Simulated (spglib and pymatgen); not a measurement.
Space group I4mm (No. 107); a = b = 4.418 Å, c = 10.068 Å, α = β = γ = 90.00°

| atom | site | symmetry | x | y | z |
|---|---|---|---|---|---|
| Ce | 2a | 4mm | 0.0000 | 0.0000 | 0.4221 |
| Ge | 4b | 2mm. | 0.0000 | 0.5000 | 0.1563 |
| Ge | 2a | 4mm | 0.0000 | 0.0000 | 0.9989 |
| Ir | 2a | 4mm | 0.0000 | 0.0000 | 0.7608 |

Q: Which lines does a powder of this crystal give with Co Kα radiation (λ = 1.79026 Å)?

A: Simulated powder pattern, Co Kα, λ = 1.79026 Å (kinematic, ideal powder, no thermal factors, no anomalous dispersion; the 30 strongest lines at most, above 1 %, up to 2θ = 90°):

```
2θ (°)  d (Å)  I/Imax (%)    hkl
------  -----  ----------  -----
20.48   5.034          10  (002)
25.56   4.046          48  (101)
33.30   3.124          47  (110)
39.14   2.672         100  (103)
39.41   2.655          74  (112)
41.66   2.517         8.9  (004)
47.81   2.209          85  (200)
52.53   2.023         4.1  (202)
54.35   1.960          38  (114)
54.99   1.939          13  (211)
58.49   1.832          21  (105)
63.43   1.703          51  (213)
64.48   1.678         2.1  (006)
65.25   1.660         9.8  (204)
69.93   1.562          28  (220)
73.74   1.492         1.6  (222)
74.53   1.478          22  (116)
75.80   1.457         2.8  (301)
78.80   1.410          19  (215)
79.68   1.397         8.7  (310)
81.76   1.368         3.8  (107)
83.17   1.349          13  (303)
83.35   1.346          18  (312)
84.12   1.336         4.4  (206)
84.82   1.327         5.0  (224)
```

Structure: Materials Project mp-13122, relaxed with DFT. By spglib and pymatgen, symprec 0.01 Å.
